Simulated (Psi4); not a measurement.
C$_{2}$H$_{3}$O$_{2}$ (SMILES O=CC=[OH+]), charge +1, singlet (typed; the unrestricted solution is spin-contaminated), geometry from GFN2-xTB, with bond 4-1 at 1.25 times its length; HF/STO-3G in Psi4 1.11.

Input for Psi4:
```
memory 2 GB

molecule {
1 1
  C    -0.04396386    0.69544035    0.00935354
  C    -0.06464198   -0.82995851   -0.02787455
  O     0.95492356    1.40616129    0.09362745
  H    -1.26591547    1.33122850   -0.05717917
  O    -1.09460501   -1.41727701   -0.09392788
  H     0.92972043   -1.30803517    0.01232143
  H     1.86089146    0.99999905    0.14508080
}

set basis sto-3g
set reference uhf
set stability_analysis follow
set scf_type pk

energy('scf')
print_variables()
```

What the program printed (banner, timings and long lists left out):

```
   => Loading Basis Set <=

    Name: STO-3G
    Role: ORBITAL
    Keyword: BASIS

         ---------------------------------------------------------
                                   SCF
               by Justin Turney, Rob Parrish, Andy Simmonett
                          and Daniel G. A. Smith
                              UHF Reference
         ---------------------------------------------------------

  ==> Geometry <==

    Molecular point group: c1
    Full point group: C1

    Geometry (in Angstrom), charge = 1, multiplicity = 1:

       Center              X                  Y                   Z               Mass
    ------------   -----------------  -----------------  -----------------  -----------------
         C           -0.010059035476     0.708332595699     0.011489501796    12.000000000000
         C           -0.030737155476    -0.817066264301    -0.025738588204    12.000000000000
         O            0.988828384524     1.419053535699     0.095763411796    15.994914619570
         H           -1.232010645476     1.344120745699    -0.055043208204     1.007825032230
         O           -1.060700185476    -1.404384764301    -0.091791918204    15.994914619570
         H            0.963625254524    -1.295142924301     0.014457391796     1.007825032230
         H            1.894796284524     1.012891295699     0.147216761796     1.007825032230

  Running in c1 symmetry.

  Rotational constants: A =      1.55858  B =      0.15110  C =      0.13775 [cm^-1]
  Rotational constants: A =  46725.06423  B =   4529.85225  C =   4129.60723 [MHz]
  Nuclear repulsion =  109.019042517579834

  Charge       = 1
  Multiplicity = 1
  Electrons    = 30
  Nalpha       = 15
  Nbeta        = 15

  ==> Algorithm <==

  SCF Algorithm Type is PK.
  DIIS enabled.
  MOM disabled.
  Fractional occupation disabled.
  Guess Type is SAD.
  Energy threshold   = 1.00e-06
  Density threshold  = 1.00e-06
  Integral threshold = 1.00e-12

  ==> Primary Basis <==

  Basis Set: STO-3G
    Blend: STO-3G
    Number of shells: 15
    Number of basis functions: 23
    Number of Cartesian functions: 23
    Spherical Harmonics?: true
    Max angular momentum: 1

  ==> Integral Setup <==

  Using in-core PK algorithm.
   Calculation information:
      Number of atoms:                   7
      Number of AO shells:              15
      Number of primitives:             45
      Number of atomic orbitals:        23
      Number of basis functions:        23

      Integral cutoff                 1.00e-12
      Number of threads:                 1

  Performing in-core PK
  Using 76452 doubles for integral storage.
  We computed 6873 shell quartets total.
  Whereas there are 7260 unique shell quartets.

  ==> DiskJK: Disk-Based J/K Matrices <==

    J tasked:                  Yes
    K tasked:                  Yes
    wK tasked:                  No
    Schwarz Cutoff:          1E-12

  Minimum eigenvalue in the overlap matrix is 2.2382872379E-01.
  Reciprocal condition number of the overlap matrix is 1.0590407860E-01.
    Using symmetric orthogonalization.

  ==> Pre-Iterations <==

  SCF Guess: Superposition of Atomic Densities via on-the-fly atomic UHF (no occupation information).

   -------------------------
    Irrep   Nso     Nmo
   -------------------------
     A         23      23
   -------------------------
    Total      23      23
   -------------------------

  ==> Iterations <==

                        Total Energy        Delta E     RMS |[F,P]|

   @UHF iter SAD:  -221.72471427877039   -2.21725e+02   0.00000e+00
   @UHF iter   1:  -223.66565156216896   -1.94094e+00   2.41230e-02 DIIS/ADIIS
   @UHF iter   2:  -223.78968779076092   -1.24036e-01   1.93638e-02 DIIS/ADIIS
   @UHF iter   3:  -223.88979386696951   -1.00106e-01   1.81187e-03 DIIS/ADIIS
   @UHF iter   4:  -223.89223209076366   -2.43822e-03   7.16151e-04 DIIS/ADIIS
   @UHF iter   5:  -223.89259465072564   -3.62560e-04   2.55237e-04 DIIS/ADIIS
   @UHF iter   6:  -223.89264747232704   -5.28216e-05   9.41189e-05 DIIS
   @UHF iter   7:  -223.89265207809459   -4.60577e-06   2.19733e-05 DIIS
   @UHF iter   8:  -223.89265240349388   -3.25399e-07   3.18930e-06 DIIS
   @UHF iter   9:  -223.89265240995195   -6.45807e-09   6.37988e-07 DIIS
  Energy and wave function converged.

    Negative totally symmetric eigenvalue detected: -0.053669
    Wavefunction unstable!
    Lowest UHF->UHF stability eigenvalues:
       A -0.053669

    Rotating orbitals by 0.5 * pi / 2 radians along unstable eigenvector.
    Running SCF again with the rotated orbitals.
   @UHF iter  10:  -223.46306956628030   -2.23463e+02   1.59799e-02 DIIS/ADIIS
   @UHF iter  11:  -223.81227412561628   -3.49205e-01   7.88681e-03 DIIS/ADIIS
   @UHF iter  12:  -223.88177850002975   -6.95044e-02   2.77421e-03 DIIS/ADIIS
   @UHF iter  13:  -223.89224302472866   -1.04645e-02   1.25265e-03 DIIS/ADIIS
   @UHF iter  14:  -223.89494190307752   -2.69888e-03   6.76693e-04 DIIS/ADIIS
   @UHF iter  15:  -223.89598392156066   -1.04202e-03   3.36468e-04 DIIS/ADIIS
   @UHF iter  16:  -223.89632634065612   -3.42419e-04   1.84243e-04 DIIS/ADIIS
   @UHF iter  17:  -223.89642176635542   -9.54257e-05   1.29749e-04 DIIS/ADIIS
   @UHF iter  18:  -223.89649933487919   -7.75685e-05   6.70194e-05 DIIS
   @UHF iter  19:  -223.89651947804543   -2.01432e-05   1.91122e-05 DIIS
   @UHF iter  20:  -223.89652010320140   -6.25156e-07   9.94829e-06 DIIS
   @UHF iter  21:  -223.89652031231662   -2.09115e-07   5.05465e-06 DIIS
   @UHF iter  22:  -223.89652036511626   -5.27996e-08   2.49995e-06 DIIS
   @UHF iter  23:  -223.89652037968196   -1.45657e-08   7.20704e-07 DIIS
    Wavefunction stable under totally symmetric rotations.
    Lowest totally symmetric eigenvalue: 0.044795
    Lowest UHF->UHF stability eigenvalues:
       A 0.044795

    Stability analysis over.

  ==> Post-Iterations <==

   @Spin Contamination Metric:   2.727109378E-01
   @S^2 Expected:                0.000000000E+00
   @S^2 Observed:                2.727109378E-01
   @S   Expected:                0.000000000E+00
   @S   Observed:                0.000000000E+00

    Orbital Energies [Eh]
    ---------------------

    Alpha Occupied:

       1A    -20.782694     2A    -20.637946     3A    -11.522816
       4A    -11.410321     5A     -1.759740     6A     -1.659319
       7A     -1.199771     8A     -1.092598     9A     -0.950937
      10A     -0.913834    11A     -0.846932    12A     -0.824074
      13A     -0.769477    14A     -0.764084    15A     -0.628967

    Alpha Virtual:

      16A     -0.136907    17A      0.095289    18A      0.099097
      19A      0.228617    20A      0.335040    21A      0.425744
      22A      0.566794    23A      0.747222

    Beta Occupied:

       1A    -20.786674     2A    -20.622662     3A    -11.519560
       4A    -11.425078     5A     -1.772850     6A     -1.604491
       7A     -1.206924     8A     -1.104660     9A     -0.957535
      10A     -0.914777    11A     -0.883987    12A     -0.803299
      13A     -0.762490    14A     -0.715824    15A     -0.609029

    Beta Virtual:

      16A     -0.096577    17A      0.098955    18A      0.115108
      19A      0.222836    20A      0.318049    21A      0.413647
      22A      0.563897    23A      0.746457

    Final Occupation by Irrep:
              A
    DOCC [    15 ]
    SOCC [     0 ]
    NA   [    15 ]
    NB   [    15 ]

  @UHF Final Energy:  -223.89652037968196

   => Energetics <=

    Nuclear Repulsion Energy =            109.0190425175798339
    One-Electron Energy =                -514.3777820741177038
    Two-Electron Energy =                 181.4622191768559389
    Total Energy =                       -223.8965203796819594

  UHF NO Occupations:
  HONO-2 :   13  A 1.9989519
  HONO-1 :   14  A 1.9954898
  HONO-0 :   15  A 1.8603274
  LUNO+0 :   16  A 0.1396726
  LUNO+1 :   17  A 0.0045102
  LUNO+2 :   18  A 0.0010481
  LUNO+3 :   19  A 0.0004243

Computation Completed

Properties will be evaluated at   0.000000,   0.000000,   0.000000 [a0]

Properties computed using the SCF density matrix

 Multipole Moments:

 ------------------------------------------------------------------------------------
     Multipole            Electronic (a.u.)      Nuclear  (a.u.)        Total (a.u.)
 ------------------------------------------------------------------------------------

 L = 1.  Multiply by 2.5417464519 to convert [e a0] to [Debye]
 Dipole X            :         -0.4162496            1.5243652            1.1081156
 Dipole Y            :         -0.0173352            0.9955404            0.9782052
 Dipole Z            :         -0.0160850            0.0999823            0.0838973
 Magnitude           :                                                    1.4804879

 ------------------------------------------------------------------------------------

  Variable Map:
  ----------------------------------------------------------------------------
  "CURRENT ENERGY"           =>    -223.896520379682
  "CURRENT REFERENCE ENERGY" =>    -223.896520379682
  "DD SOLVATION ENERGY"      =>       0.000000000000
  "HF KINETIC ENERGY"        =>     220.687556958146
  "HF POTENTIAL ENERGY"      =>    -444.584077337828
  "HF TOTAL ENERGY"          =>    -223.896520379682
  "HF VIRIAL RATIO"          =>       2.014540753751
  "NUCLEAR REPULSION ENERGY" =>     109.019042517580
  "ONE-ELECTRON ENERGY"      =>    -514.377782074118
  "PCM POLARIZATION ENERGY"  =>       0.000000000000
  "PE ENERGY"                =>       0.000000000000
  "SCF ITERATION ENERGY"     =>    -223.896520379682
  "SCF ITERATIONS"           =>      23.000000000000
  "SCF TOTAL ENERGY"         =>    -223.896520379682
  "TWO-ELECTRON ENERGY"      =>     181.462219176856

  Array Variable Map:
  ----------------------------------------------------------------------------
  "CURRENT DIPOLE"           =>       1.108115615854 ... 0.083897345452 1 by 3
  "SCF DIPOLE"               =>       1.108115615854 ... 0.083897345452 1 by 3
  "SCF STABILITY EIGENVALUES" =>       0.044794615218 ... 0.044794615218 1 by 1
  "SCF TOTAL ENERGIES"       =>    -221.724714278770 ... -223.896520379682 1 by 24
```
